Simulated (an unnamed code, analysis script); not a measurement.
# BaCoSO: non-collinear orders, part 2 of 2

Do the moments of BaCoSO prefer to cant? Several patterns are started on spinors.

unnamed code; PBE with U = 3.5 eV on Co d, PAW set soft_2.

So far. Step 4 (Start: collinear ++--): It ends antiferromagnetic; the largest site carries 2.33 μB. Step 6 (Start: 90 degrees in a plane): It ends antiferromagnetic; the largest site carries 2.33 μB.

In doubt: warnings of the run leave room for a lower electronic state, so energies may not be the lowest and differences between runs may mislead.

## Step 7: Start: tetrahedral

The input, input.yaml:

```yaml
crystal:
  lattice:
    - [2.01771, -6.456897, 0.0]
    - [-4.03542, 0.0, 6.179544]
    - [-4.03542, 0.0, -6.179544]
  atoms:
    - { symbol: Ba, position: [0.227244, 0.431811, 0.181811] }
    - { symbol: Ba, position: [0.227244, 0.931811, 0.681811] }
    - { symbol: Ba, position: [0.772756, 0.568189, 0.818189] }
    - { symbol: Ba, position: [0.772756, 0.068189, 0.318189] }
    - { symbol: Co, position: [0.811278, 0.5778195, 0.3278195], spin: 2.38, spin_axis: [0.57735, 0.57735, 0.57735] }
    - { symbol: Co, position: [0.811278, 0.0778195, 0.8278195], spin: 2.38, spin_axis: [0.57735, -0.57735, -0.57735] }
    - { symbol: Co, position: [0.188722, 0.4221805, 0.6721805], spin: 2.38, spin_axis: [-0.57735, 0.57735, -0.57735] }
    - { symbol: Co, position: [0.188722, 0.9221805, 0.1721805], spin: 2.38, spin_axis: [-0.57735, -0.57735, 0.57735] }
    - { symbol: S, position: [0.619134, 0.2797835, 0.0297835] }
    - { symbol: S, position: [0.619134, 0.7797835, 0.5297835] }
    - { symbol: S, position: [0.380866, 0.7202165, 0.9702165] }
    - { symbol: S, position: [0.380866, 0.2202165, 0.4702165] }
    - { symbol: O, position: [0.0, 0.75, 0.25] }
    - { symbol: O, position: [0.0, 0.25, 0.75] }
    - { symbol: O, position: [0.0, 0.5, 0.5] }
    - { symbol: O, position: [0.0, 0.0, 0.0] }
kpoints:
  mp_grid: { grid: [3, 3, 3] }
hamiltonian:
  xc: pbe
  hubbard: { sites: [{ species: Co, l: d, u_eff: 3.5 }] }
scf:
  occupations: { method: fermi_dirac, width: 0.05 }
  max_iter: 120
  convergence: { dr2_threshold: 1.0e-08 }
basis:
  ecutwfc: 350.0
magnetization:
  noncollinear: true
```

Started as:

```sh
> dft run input.yaml --threads 2 --pin off --max-ram 4096MiB --backend cpu --events-out ev --progress --plain --runs-dir out
```

It took 21 min on 2 threads of Arm Neoverse V2, shared host; peak memory 2.8 GiB.

The run was cut off at the time left to it in the session, and no result is taken from it.

## Step 8: Start: collinear +-+-

Edit input.yaml of step 7 so:

```diff
@@ -10,6 +10,6 @@
     - { symbol: Ba, position: [0.772756, 0.068189, 0.318189] }
-    - { symbol: Co, position: [0.811278, 0.5778195, 0.3278195], spin: 2.38, spin_axis: [0.57735, 0.57735, 0.57735] }
-    - { symbol: Co, position: [0.811278, 0.0778195, 0.8278195], spin: 2.38, spin_axis: [0.57735, -0.57735, -0.57735] }
-    - { symbol: Co, position: [0.188722, 0.4221805, 0.6721805], spin: 2.38, spin_axis: [-0.57735, 0.57735, -0.57735] }
-    - { symbol: Co, position: [0.188722, 0.9221805, 0.1721805], spin: 2.38, spin_axis: [-0.57735, -0.57735, 0.57735] }
+    - { symbol: Co, position: [0.811278, 0.5778195, 0.3278195], spin: 2.38, spin_axis: [0.0, 0.0, 1.0] }
+    - { symbol: Co, position: [0.811278, 0.0778195, 0.8278195], spin: 2.38, spin_axis: [0.0, 0.0, -1.0] }
+    - { symbol: Co, position: [0.188722, 0.4221805, 0.6721805], spin: 2.38, spin_axis: [0.0, 0.0, 1.0] }
+    - { symbol: Co, position: [0.188722, 0.9221805, 0.1721805], spin: 2.38, spin_axis: [0.0, 0.0, -1.0] }
     - { symbol: S, position: [0.619134, 0.2797835, 0.0297835] }
```

It took 6.6 min on 2 threads; peak memory 2.4 GiB; 13 min of CPU time.

It ends antiferromagnetic; the largest site carries 2.33 μB.

## Step 9: Start: random 1

Edit input.yaml of step 8 so:

```diff
@@ -10,6 +10,6 @@
     - { symbol: Ba, position: [0.772756, 0.068189, 0.318189] }
-    - { symbol: Co, position: [0.811278, 0.5778195, 0.3278195], spin: 2.38, spin_axis: [0.0, 0.0, 1.0] }
-    - { symbol: Co, position: [0.811278, 0.0778195, 0.8278195], spin: 2.38, spin_axis: [0.0, 0.0, -1.0] }
-    - { symbol: Co, position: [0.188722, 0.4221805, 0.6721805], spin: 2.38, spin_axis: [0.0, 0.0, 1.0] }
-    - { symbol: Co, position: [0.188722, 0.9221805, 0.1721805], spin: 2.38, spin_axis: [0.0, 0.0, -1.0] }
+    - { symbol: Co, position: [0.811278, 0.5778195, 0.3278195], spin: 2.38, spin_axis: [-0.288943, -0.190416, 0.938218] }
+    - { symbol: Co, position: [0.811278, 0.0778195, 0.8278195], spin: 2.38, spin_axis: [0.270151, -0.96278, 0.008555] }
+    - { symbol: Co, position: [0.188722, 0.4221805, 0.6721805], spin: 2.38, spin_axis: [0.524717, -0.18473, -0.830992] }
+    - { symbol: Co, position: [0.188722, 0.9221805, 0.1721805], spin: 2.38, spin_axis: [-0.561921, -0.601109, -0.568254] }
     - { symbol: S, position: [0.619134, 0.2797835, 0.0297835] }
```

Run time: 20 min. Hardware: 2 threads; peak memory 2.8 GiB.

The run was cut off at the time left to it in the session, and no result is taken from it.

## Step 10: The textures side by side

The last two columns average e·e over the pairs of the two nearest shells of magnetic atoms: 1 is parallel, −1 opposed.

The states reached:

| start | final state | energy (meV/magnetic atom) | net moment (μB/cell) | mean moment (μB) | least moment (μB) | typed angles to the first (deg) | final angles to the first (deg) | triple product of the first three | mean cosine, nearest magnetic neighbours | second shell |
| --- | --- | --- | --- | --- | --- | --- | --- | --- | --- | --- |
| ferro | antiferromagnetic | 0 | 0 | 2.327 | 2.327 | 0 0 0 | 0 180 180 | 0 | -1 | 1 |
| collinear ++-- | antiferromagnetic | 0 | 0 | 2.327 | 2.327 | 0 180 180 | 0 180 180 | 0 | -1 | 1 |
| 90 degrees in a plane | antiferromagnetic | 0 | 0 | 2.327 | 2.327 | 90 180 90 | 0 180 180 | 0 | -1 | 1 |
| collinear +-+- | antiferromagnetic | 0 | 0 | 2.327 | 2.327 | 180 0 180 | 0 180 180 | 0 | -1 | 1 |

## Step 11: Summary of results

* lowest state found: antiferromagnetic
* mean cosine between nearest magnetic neighbours there: -1.0
* net moment of the lowest state: 0 μB a cell
* mean moment in the lowest state: 2.33 μB

**Reading.** The lowest state found is antiferromagnetic, reached from the start «ferro»; all converged starts end on it. 3 starts left the typed angles, so their energies belong to the state reached. No result came from «random 2», «tetrahedral» and «random 1». Without spin–orbit coupling only the angles between moments count. Under a U each start can settle in its own orbital filling, which enters the ranking. Only the listed patterns were tried. The 7 spinor runs took 1.6 h of wall time, added up. Computed site moments are spin alone, inside a sphere; measured ones hold the orbital part and are lowered by fluctuations.

Calculation against experiment:

```
        quantity  measured  PBE with U = 3.5 eV on Co d, PAW set soft_2
moment (Co) (μB)      2.75                               2.33 (-15.4 %)
```

Measured values from arxiv:1911.03076 (2019).

Verdict: The moment is off by -15.4 %. No cell relaxation is part of this session.

[Logs and program files are shortened in this print: banners, set-up blocks, solver, clock and traceback lines can be left out without a mark of their own.]

[Logs are printed without paths, hosts, clocks, repeated set-up lines and the standing remarks that a program may print on its own settings, such as how far it seeks lower states.]

[Hosts, paths, dates, database ids (printed as entryN), source tags and the programs' standing remarks are cut or masked in the printed files.]
